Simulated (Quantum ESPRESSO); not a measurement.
Worked example: self-consistent single point of NiSi2 (Fm-3m, 3 atoms in the cell) in Quantum ESPRESSO

Level of theory: PBE, SSSP 1.1.2 efficiency (PBE) pseudopotentials (plane waves; Quantum ESPRESSO 7.5).

The input file:

```fortran
&control
    calculation = 'scf'
    prefix = 'run'
    outdir = './out'
    pseudo_dir = './'
    verbosity = 'high'
    tprnfor = .true.
    tstress = .true.
/
&system
    ibrav = 0
    nat = 3
    ntyp = 2
    ecutwfc = 50
    ecutrho = 400
    occupations = 'smearing'
    smearing = 'fd'
    degauss = 0.0099958
/
&electrons
    conv_thr = 1e-10
/
ATOMIC_SPECIES
Si    28.0850  Si.pbe-n-rrkjus_psl.1.0.0.UPF
Ni    58.6934  ni_pbe_v1.4.uspp.F.UPF
ATOMIC_POSITIONS crystal
Si    0.2500000000    0.2500000000    0.2500000000
Si    0.7500000000    0.7500000000    0.7500000000
Ni    0.0000000000    0.0000000000    0.0000000000
K_POINTS automatic
11 11 11  0 0 0
CELL_PARAMETERS angstrom
   0.0000000000     2.7050000000     2.7050000000
   2.7050000000     0.0000000000     2.7050000000
   2.7050000000     2.7050000000     0.0000000000
```

The program printed (abridged):

```
     Message from routine setup:
     using ibrav=0 with symmetry is DISCOURAGED, use correct ibrav instead
     G-vector sticks info
     --------------------
     sticks:   dense  smooth     PW     G-vecs:    dense   smooth      PW
     Sum        1417     721    223                35845    12675    2133

     bravais-lattice index     =            0
     lattice parameter (alat)  =       7.2290  a.u.
     unit-cell volume          =     267.1335 (a.u.)^3
     number of atoms/cell      =            3
     number of atomic types    =            2
     number of electrons       =        26.00
     number of Kohn-Sham states=           17
     kinetic-energy cutoff     =      50.0000  Ry
     charge density cutoff     =     400.0000  Ry
     scf convergence threshold =      1.0E-10
     mixing beta               =       0.7000
     number of iterations used =            8  plain     mixing
     Exchange-correlation=  SLA  PW   PBX  PBC
                           (   1   4   3   4   0   0   0)

     crystal axes: (cart. coord. in units of alat)
               a(1) = (   0.000000   0.707107   0.707107 )
               a(2) = (   0.707107   0.000000   0.707107 )
               a(3) = (   0.707107   0.707107   0.000000 )

     reciprocal axes: (cart. coord. in units 2 pi/alat)
               b(1) = ( -0.707107  0.707107  0.707107 )
               b(2) = (  0.707107 -0.707107  0.707107 )
               b(3) = (  0.707107  0.707107 -0.707107 )

     ./Si.pbe-n-rrkjus_psl.1.0.0.UPF
     Pseudo is Ultrasoft + core correction, Zval =  4.0
     Using radial grid of 1141 points,  6 beta functions with:
     Q(r) pseudized with 0 coefficients

     ./ni_pbe_v1.4.uspp.F.UPF
     Pseudo is Ultrasoft + core correction, Zval = 18.0
     Using radial grid of  865 points,  6 beta functions with:
     Q(r) pseudized with 10 coefficients,  rinner =    0.980   0.980   0.980
                                                       0.980   0.980

     atomic species   valence    mass     pseudopotential
     Si                4.00    28.08500     Si( 1.00)
     Ni               18.00    58.69340     Ni( 1.00)

     48 Sym. Ops., with inversion, found

   Cartesian axes

     site n.     atom                  positions (alat units)
         1        Si     tau(   1) = (   0.3535534   0.3535534   0.3535534  )
         2        Si     tau(   2) = (   1.0606602   1.0606602   1.0606602  )
         3        Ni     tau(   3) = (   0.0000000   0.0000000   0.0000000  )

   Crystallographic axes

     site n.     atom                  positions (cryst. coord.)
         1        Si     tau(   1) = (  0.2500000  0.2500000  0.2500000  )
         2        Si     tau(   2) = (  0.7500000  0.7500000  0.7500000  )
         3        Ni     tau(   3) = (  0.0000000  0.0000000  0.0000000  )

     number of k points=    56  Fermi-Dirac smearing, width (Ry)=  0.0100
                       cart. coord. in units 2pi/alat
        k(    1) = (   0.0000000   0.0000000   0.0000000), wk =   0.0015026
        k(    2) = (   0.0642824   0.0642824  -0.0642824), wk =   0.0120210
        k(    3) = (   0.1285649   0.1285649  -0.1285649), wk =   0.0120210
   [... 53 lines left out ...]

     Dense  grid:    35845 G-vectors     FFT dimensions: (  45,  45,  45)

     Smooth grid:    12675 G-vectors     FFT dimensions: (  36,  36,  36)

     Initial potential from superposition of free atoms

     starting charge      23.9989, renormalised to      26.0000

     Self-consistent Calculation

     iteration #  1     ecut=    50.00 Ry     beta= 0.70
     Davidson diagonalization with overlap

---- Real-time Memory Report at c_bands before calling an iterative solver
           157 MiB given to the printing process from OS
            53 MiB allocation reported by mallinfo(arena+hblkhd)
------------------
     ethr =  1.00E-02,  avg # of iterations =  6.5

     total energy              =    -329.70466056 Ry
     estimated scf accuracy    <      51.75045172 Ry

     iteration #  2     ecut=    50.00 Ry     beta= 0.70
     Davidson diagonalization with overlap

---- Real-time Memory Report at c_bands before calling an iterative solver
           188 MiB given to the printing process from OS
            66 MiB allocation reported by mallinfo(arena+hblkhd)
------------------
     ethr =  1.00E-02,  avg # of iterations =  4.3

     total energy              =    -363.15625884 Ry
     estimated scf accuracy    <     105.11583404 Ry

     iteration #  3     ecut=    50.00 Ry     beta= 0.70
     Davidson diagonalization with overlap

---- Real-time Memory Report at c_bands before calling an iterative solver
           189 MiB given to the printing process from OS
            66 MiB allocation reported by mallinfo(arena+hblkhd)
------------------
     ethr =  1.00E-02,  avg # of iterations =  3.1

     total energy              =    -365.83034809 Ry
     estimated scf accuracy    <      16.49454721 Ry

   [... 22 blocks of this kind left out ...]

     iteration # 26     ecut=    50.00 Ry     beta= 0.70
     Davidson diagonalization with overlap

---- Real-time Memory Report at c_bands before calling an iterative solver
           192 MiB given to the printing process from OS
            69 MiB allocation reported by mallinfo(arena+hblkhd)
------------------
     ethr =  8.01E-12,  avg # of iterations =  3.3

     total energy              =    -366.19569154 Ry
     estimated scf accuracy    <          3.8E-10 Ry

     iteration # 27     ecut=    50.00 Ry     beta= 0.70
     Davidson diagonalization with overlap

---- Real-time Memory Report at c_bands before calling an iterative solver
           192 MiB given to the printing process from OS
            69 MiB allocation reported by mallinfo(arena+hblkhd)
------------------
     ethr =  1.44E-12,  avg # of iterations =  2.1

     End of self-consistent calculation

          k = 0.0000 0.0000 0.0000 (  1639 PWs)   bands (ev):

   -91.5252 -51.9257 -51.9257 -51.9257  -0.7215   7.9370   7.9370   7.9370
     9.6367   9.6367  12.8052  14.8505  14.8505  14.8505  15.4064  15.4064
    15.4064

     occupation numbers
     1.0000   1.0000   1.0000   1.0000   1.0000   1.0000   1.0000   1.0000
     1.0000   1.0000   0.9077   0.0000   0.0000   0.0000   0.0000   0.0000
     0.0000

          k = 0.0643 0.0643-0.0643 (  1576 PWs)   bands (ev):

   -91.5252 -51.9258 -51.9257 -51.9257  -0.5989   7.6847   7.9762   7.9762
     9.6137   9.6137  12.6182  13.8125  14.2792  14.2792  15.9705  15.9705
    16.7445

     occupation numbers
     1.0000   1.0000   1.0000   1.0000   1.0000   1.0000   1.0000   1.0000
     1.0000   1.0000   0.9749   0.0059   0.0002   0.0002   0.0000   0.0000
     0.0000

   [... 54 blocks of this kind left out ...]

     the Fermi energy is    13.1160 ev

!    total energy              =    -366.19569154 Ry
     estimated scf accuracy    <          3.1E-12 Ry
     smearing contrib. (-TS)   =      -0.00392446 Ry
     internal energy E=F+TS    =    -366.19176708 Ry

     The total energy is F=E-TS. E is the sum of the following terms:
     one-electron contribution =    -290.89150733 Ry
     hartree contribution      =     158.43828459 Ry
     xc contribution           =     -48.08245085 Ry
     ewald contribution        =    -185.65609349 Ry

     convergence has been achieved in  27 iterations

     Forces acting on atoms (cartesian axes, Ry/au):

     atom    1 type  1   force =    -0.00000000    0.00000000    0.00000000
   [... zero for the other atoms too ...]

     Total force =     0.000000     Total SCF correction =     0.000000

          total   stress  (Ry/bohr**3)                   (kbar)     P=       32.96
   0.00022405  -0.00000000  -0.00000000           32.96       -0.00       -0.00
  -0.00000000   0.00022405  -0.00000000           -0.00       32.96       -0.00
  -0.00000000  -0.00000000   0.00022405           -0.00       -0.00       32.96

   JOB DONE.
```

The run converged in 27 iterations.

The starting cell has typed, rounded lattice constants, without a prior relaxation at this level. Spin polarisation is off. With a pressure of about 3 GPa the cell is away from its equilibrium volume at this level.

Cost on one core of a shared machine: roughly 2 min.
